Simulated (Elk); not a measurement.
**Collinear magnetic orders of Ti3Ag with Elk**

Wanted: the moments of Ti3Ag and the energy of each order that was tried.

Program: Elk 11.2.3 (patched build). Level of theory: PBE; all-electron APW+lo, Dirac cores, scalar-relativistic bands. Results are calculated unless marked as measured.

## (1) The structure

It takes space group P4/mmm (No. 123, tetragonal). The conventional cell has a = 4.187 Å, b = 4.187 Å, c = 3.950 Å, α = 90.00°, β = 90.00°, γ = 90.00°. Ti has 4 Ag at 2.88 Å and 8 Ti at 2.88 to 2.96 Å nearest. Nearest to Ti lie 8 Ti at 2.88 Å and 4 Ag at 2.96 Å. Nearest to Ag lie 12 Ti at 2.88 to 2.96 Å. Farther neighbours are not listed.

## (2) Run 1 (ferro +++)

Parallel moments need no larger cell; this start tests for a ferromagnetic state only.

The last three numbers of an atom's line are a seed field in its sphere. It points against the wanted moment and shrinks by the factor reducebf each loop.

File elk.in:

```
tasks
  0
  33
  73

xctype
  20

rgkmax
  7.0

nempty
  8

swidth
  0.003

reducebf
  0.5

epsengy
  1e-05

maxscl
  100

lmaxi
  2

spinpol
  .true.

sppath
  './'

avec
  7.91228328381 0.00000000000 0.00000000000
  0.00000000000 7.91228328381 0.00000000000
  0.00000000000 0.00000000000 7.46441819227

atoms
  2
  'Ti.in'
  3
  0.0000000000 0.5000000000 0.5000000000   0.000000 0.000000 -0.075000
  0.5000000000 0.0000000000 0.5000000000   0.000000 0.000000 -0.075000
  0.5000000000 0.5000000000 0.0000000000   0.000000 0.000000 -0.075000
  'Ag.in'
  1
  0.0000000000 0.0000000000 0.0000000000   0.000000 0.000000 0.000000

ngridk
  6 6 6

plot3d
  0 0 0
  1 0 0
  0 1 0
  0 0 1
  21 21 20
```

Run with:

```bash
$ OMP_NUM_THREADS=4 elk
```

Numbers of over 12 decimals in the logs are rounded to 6 here.

Output:

```text
Warning(init1): few empty states an atom for a second variation :    8.000000000
 they are its basis, with spin, DFT+U, afieldc (12 by default), in Hartree-Fock and RDMFT; 30 and more for pressures
Info(gndstate): no moment of its own; a second start begins; STATE.OUT holds the state before
Info(gndstate): the second start gave no lower state; one of another order, or behind a
 stronger field, isn't excluded

--- INFO.OUT ---
┌─────────────────────────┐
│ Elk code version 11.2.3 │
└─────────────────────────┘

All units are atomic (Hartree, Bohr, etc.)

┌─────────────────────────────────────────────────┐
│ Ground-state run starting from atomic densities │
└─────────────────────────────────────────────────┘

Lattice vectors :
   7.912283284       0.000000000       0.000000000
   0.000000000       7.912283284       0.000000000
   0.000000000       0.000000000       7.464418192

Reciprocal lattice vectors :
  0.7941052010       0.000000000       0.000000000
   0.000000000      0.7941052010       0.000000000
   0.000000000       0.000000000      0.8417515130

Unit cell volume      :    467.3041292
Brillouin zone volume :   0.5308110885

Muffin-tin inner radius fraction :   0.1000000000E-01

Nuclei treated as point charges

Species : 1 (Ti)
 parameters loaded from : Ti.in
 name : titanium
 nuclear charge    :   -22.00000000
 electronic charge :    22.00000000
 atomic mass :    87256.20317
 muffin-tin radius :    2.400000000
 number of radial points in muffin-tin :    993
 inner part over the whole radius :   0.9985722337E-02
 number on inner part of muffin-tin    :    699
 approximate nuclear radius :   0.6805665174E-04
 number of mesh points to nuclear radius :    325
 atomic positions (lattice), magnetic fields (Cartesian) :
  1 :   0.00000000  0.50000000  0.50000000    0.00000000  0.00000000 -0.07500000
  2 :   0.50000000  0.00000000  0.50000000    0.00000000  0.00000000 -0.07500000
  3 :   0.50000000  0.50000000  0.00000000    0.00000000  0.00000000 -0.07500000

Species : 2 (Ag)
 parameters loaded from : Ag.in
 name : silver
 nuclear charge    :   -47.00000000
 electronic charge :    47.00000000
 atomic mass :    196631.6998
 muffin-tin radius :    2.600000000
 number of radial points in muffin-tin :   1193
 inner part over the whole radius :   0.9869554211E-02
 number on inner part of muffin-tin    :    849
 approximate nuclear radius :   0.8648227117E-04
 number of mesh points to nuclear radius :    425
 atomic positions (lattice), magnetic fields (Cartesian) :
  1 :   0.00000000  0.00000000  0.00000000    0.00000000  0.00000000  0.00000000

Total number of atoms per unit cell :    4
Total muffin-tin volume :    247.3396840
 ratio of muffin-tin to unit cell volume :   0.5292906024

Spin treatment :
 spin-polarised
 global magnetic field (Cartesian) :    0.000000000       0.000000000       0.000000000
 collinear magnetisation in z-direction

Number of Bravais lattice symmetries :   16
Number of crystal symmetries         :   16
Crystal has inversion symmetry
Real symmetric eigensolver will be used

k-point grid :      6     6     6
k-point offset :    0.000000000       0.000000000       0.000000000
k-point set is reduced with full crystal symmetry group
Total number of k-points :       40

Muffin-tin radius times maximum |G+k| :    7.000000000
 using average radius
Maximum |G+k| for APW functions       :    2.857142857
Maximum (1/2)|G+k|²                   :    4.081632653
Maximum |G| for potential and density :    12.00000000
Constant for pseudocharge density :    8
 order of it for each species :   15  15
 order of it for pair densities of each species (exact exchange by exxq0 0: 15) :    9  11
Radial integration step length :    1

G-vector grid sizes :     32    32    30
Number of G-vectors :    13665

Maximum angular momentum used for
 APW functions            :    8
 outer part of muffin-tin :    6
 inner part of muffin-tin :    2

Total nuclear charge    :   -113.0000000
Total core charge       :    58.00000000
Total valence charge    :    55.00000000
Total excess charge     :    0.000000000
Total electronic charge :    113.0000000

Effective Wigner radius, rₛ :   0.9957359533

Number of empty states         :     32
Total number of valence states :    120
Total number of core states    :     58

Third-order local-orbitals added for an l without core states : T
Total number of local-orbitals :     72

Exchange-correlation functional :     20     0     0
 Perdew-Burke-Ernzerhof, Phys. Rev. Lett. 77, 3865 (1996)
 gradient requirement :    1
 generalised gradient approximation (GGA)

Smearing type :    3
 Fermi-Dirac
Smearing width :   0.3000000000E-02
Effective electronic temperature (K) :    947.3250744

Mixing type :    3
 Broyden mixing, J. Phys. A: Math. Gen. 17, L317 (1984)

Kohn-Sham potential initialised from atomic data

┌──────────────────────────────┐
│ Self-consistent loop started │
└──────────────────────────────┘

┌─────────────────┐
│ Loop number : 1 │
└─────────────────┘

Energies :
 Fermi                       :     0.194167
 sum of occupied eigenvalues :     -4681.7247476798
 electron kinetic            :      8133.5692516274
 core electron kinetic       :      7747.2625009488
 Coulomb                     :     -15737.504017343
 Coulomb potential           :     -12488.756540114
 nuclear-nuclear             :     -1010.9700519648
 electron-nuclear            :     -16994.930652780
 Hartree                     :      2268.3966874014
 Madelung                    :     -9493.1257472863
 xc potential                :     -326.44616751926
 xc effective B-field        :    -0.48043182640363E-01
 external B-field            :      0.000000
 exchange                    :     -269.47644669632
 correlation                 :     -5.389706
 electron entropic           :    -0.51236484009848E-02
 total energy                :     -7878.8060417998
 (external B-field energy excluded from total)

Density of states at Fermi energy :    174.6842465
 (states/Hartree/unit cell)

Estimated indirect band gap :   0.5125568552E-04
 from k-point 35 to k-point 26
Estimated direct band gap   :   0.1172422229E-02
 at k-point 12

Charges :
 core                        :    58.00000000
 valence                     :    55.00000000
 interstitial                :    6.594251846
 muffin-tins (core leakage)
  species : 1 (Ti)
   atom 1                    :    20.39383936     ( -0.2204116161E-06)
   atom 2                    :    20.39383936     ( -0.2204116161E-06)
   atom 3                    :    20.60944091     ( -0.2204106782E-06)
  species : 2 (Ag)
   atom 1                    :    45.00862853     ( -0.3321927835E-06)
 total in muffin-tins        :    106.4057482
 total calculated charge     :    112.9996134
 total charge                :    113.0000000
 error                       :   0.3865773443E-03

Moments :
 interstitial                :   0.5873646122
 muffin-tins
  species : 1 (Ti)
   atom 1                    :   0.8279115665
   atom 2                    :   0.8279115665
   atom 3                    :   0.9190318030
  species : 2 (Ag)
   atom 1                    :   0.5510769148E-01
 total in muffin-tins        :    2.629962627
 total moment                :    3.217327240

┌─────────────────┐
│ Loop number : 2 │
└─────────────────┘

Energies :
 Fermi                       :     0.194897
 sum of occupied eigenvalues :     -4681.9917814347
 electron kinetic            :      8129.4718557015
 core electron kinetic       :      7743.3248915003
 Coulomb                     :     -15738.454240930
 Coulomb potential           :     -12487.430462262
 nuclear-nuclear             :     -1010.9700519648
 electron-nuclear            :     -16998.174289992
 Hartree                     :      2270.6901010274
 Madelung                    :     -9494.7390097987
 xc potential                :     -323.94586750434
 xc effective B-field        :    -0.48196322716480E-01
 external B-field            :      0.000000
 exchange                    :     -269.53926347692
 correlation                 :     -5.390187
 electron entropic           :    -0.51416185343463E-02
 total energy                :     -7883.9169773905
 (external B-field energy excluded from total)

Density of states at Fermi energy :    175.0743654
 (states/Hartree/unit cell)

Estimated indirect band gap :   0.2501220605E-03
 from k-point 35 to k-point 28
Estimated direct band gap   :   0.2687791672E-02
 at k-point 21

Charges :
 core                        :    58.00000000
 valence                     :    55.00000000
 interstitial                :    6.560978179
 muffin-tins (core leakage)
  species : 1 (Ti)
   atom 1                    :    20.37914180     ( -0.2204120495E-06)
   atom 2                    :    20.37914180     ( -0.2204120495E-06)
   atom 3                    :    20.56974855     ( -0.2204110192E-06)
  species : 2 (Ag)
   atom 1                    :    45.11098968     ( -0.3321984039E-06)
 total in muffin-tins        :    106.4390218
 total calculated charge     :    112.9996168
 total charge                :    113.0000000
 error                       :   0.3831509502E-03

Moments :
 interstitial                :   0.5927281963
 muffin-tins
  species : 1 (Ti)
   atom 1                    :   0.8293423820
   atom 2                    :   0.8293423820
   atom 3                    :   0.9103724988
  species : 2 (Ag)
   atom 1                    :   0.5980792974E-01
 total in muffin-tins        :    2.628865193
 total moment                :    3.221593389

RMS change in Kohn-Sham potential (target) :    5.155736807     (  0.1000000000E-05)
Absolute change in total energy (target)   :    5.110935591     (  0.1000000000E-04)

[... loops 3 to 65 left out ...]

┌──────────────────┐
│ Loop number : 66 │
└──────────────────┘

Energies :
 Fermi                       :     0.276286
 sum of occupied eigenvalues :     -4679.0304404997
 electron kinetic            :      8149.1228398046
 core electron kinetic       :      7746.6867099466
 Coulomb                     :     -15751.848196679
 Coulomb potential           :     -12469.215332299
 nuclear-nuclear             :     -1010.9700519648
 electron-nuclear            :     -17043.481283792
 Hartree                     :      2302.6031390780
 Madelung                    :     -9517.2405305292
 xc potential                :     -358.93794800301
 xc effective B-field        :    -0.20395951040433E-08
 external B-field            :      0.000000
 exchange                    :     -270.60300114400
 correlation                 :     -5.400040
 electron entropic           :    -0.56655032489316E-02
 total energy                :     -7878.7340638404
 (external B-field energy excluded from total)

Density of states at Fermi energy :    193.1667354
 (states/Hartree/unit cell)

Estimated indirect band gap :   0.6302539224E-03
 from k-point 16 to k-point 30
Estimated direct band gap   :   0.3535124216E-02
 at k-point 30

Charges :
 core                        :    58.00000000
 valence                     :    55.00000000
 interstitial                :    5.907522789
 muffin-tins (core leakage)
  species : 1 (Ti)
   atom 1                    :    20.29751981     ( -0.2204282872E-06)
   atom 2                    :    20.29751981     ( -0.2204282872E-06)
   atom 3                    :    20.31927963     ( -0.2204278058E-06)
  species : 2 (Ag)
   atom 1                    :    46.17815797     ( -0.3322863193E-06)
 total in muffin-tins        :    107.0924772
 total calculated charge     :    112.9996229
 total charge                :    113.0000000
 error                       :   0.3770806752E-03

Moments :
 interstitial                :   0.1601460413E-03
 muffin-tins
  species : 1 (Ti)
   atom 1                    :   0.1581304753E-03
   atom 2                    :   0.1581304753E-03
   atom 3                    :   0.1438258710E-03
  species : 2 (Ag)
   atom 1                    :   0.1736586963E-04
 total in muffin-tins        :   0.4774526912E-03
 total moment                :   0.6375987325E-03

RMS change in Kohn-Sham potential (target) :   0.2811336620E-06 (  0.1000000000E-05)
Absolute change in total energy (target)   :   0.5934380169E-06 (  0.1000000000E-04)

Convergence targets achieved

┌──────────────────┐
│ Loop number : 67 │
└──────────────────┘

Energies :
 Fermi                       :     0.276286
 sum of occupied eigenvalues :     -4679.0304406294
 electron kinetic            :      8149.1228398011
 core electron kinetic       :      7746.6867098889
 Coulomb                     :     -15751.848196769
 Coulomb potential           :     -12469.215332178
 nuclear-nuclear             :     -1010.9700519648
 electron-nuclear            :     -17043.481284090
 Hartree                     :      2302.6031392865
 Madelung                    :     -9517.2405306799
 xc potential                :     -358.93794825067
 xc effective B-field        :    -0.20339530871880E-08
 external B-field            :      0.000000
 exchange                    :     -270.60300114871
 correlation                 :     -5.400040
 electron entropic           :    -0.56655032529304E-02
 total energy                :     -7878.7340639388
 (external B-field energy excluded from total)

Density of states at Fermi energy :    193.1667355
 (states/Hartree/unit cell)

Estimated indirect band gap :   0.6302604598E-03
 from k-point 16 to k-point 30
Estimated direct band gap   :   0.3535126933E-02
 at k-point 30

Charges :
 core                        :    58.00000000
 valence                     :    55.00000000
 interstitial                :    5.907522790
 muffin-tins (core leakage)
  species : 1 (Ti)
   atom 1                    :    20.29751983     ( -0.2204278289E-06)
   atom 2                    :    20.29751983     ( -0.2204278289E-06)
   atom 3                    :    20.31927958     ( -0.2204271059E-06)
  species : 2 (Ag)
   atom 1                    :    46.17815798     ( -0.3322867244E-06)
 total in muffin-tins        :    107.0924772
 total calculated charge     :    112.9996229
 total charge                :    113.0000000
 error                       :   0.3770806780E-03

Moments :
 interstitial                :   0.1599475753E-03
 muffin-tins
  species : 1 (Ti)
   atom 1                    :   0.1579029223E-03
   atom 2                    :   0.1579029223E-03
   atom 3                    :   0.1436360182E-03
  species : 2 (Ag)
   atom 1                    :   0.1735555526E-04
 total in muffin-tins        :   0.4767974182E-03
 total moment                :   0.6367449935E-03

┌──────────────────────────────┐
│ Self-consistent loop stopped │
└──────────────────────────────┘

Wrote STATE.OUT
```

Elapsed: 6.2 min, on 4 threads of Arm Neoverse V2, shared host; peak memory 0.46 GiB.

The moments died away, and this build then starts once more from a stronger push, within the same count of loops. That gave no lower state.

Spin moment in the muffin-tin sphere by atom:

```
atom  spin moment in the muffin-tin sphere (μB)
 Ti1                                     0.0002
 Ti2                                     0.0002
 Ti3                                     0.0001
 Ag4                                     0.0000
```

Numbers from this step:

```
final state : non-magnetic
```

After 67 cycles the seed has died away: no moment is left.

(Continued in part 2 of 2.)

[Logs and program files are shortened in this print: banners, set-up blocks, solver, clock and traceback lines can be left out without a mark of their own.]

[Logs are printed without paths, hosts, clocks, repeated set-up lines and the standing remarks that a program may print on its own settings, such as how far it seeks lower states.]

[Hosts, paths, dates, database ids (printed as entryN), source tags and the programs' standing remarks are cut or masked in the printed files.]

[Where a cell is said to come from a database of computed structures, the database is the Materials Project.]
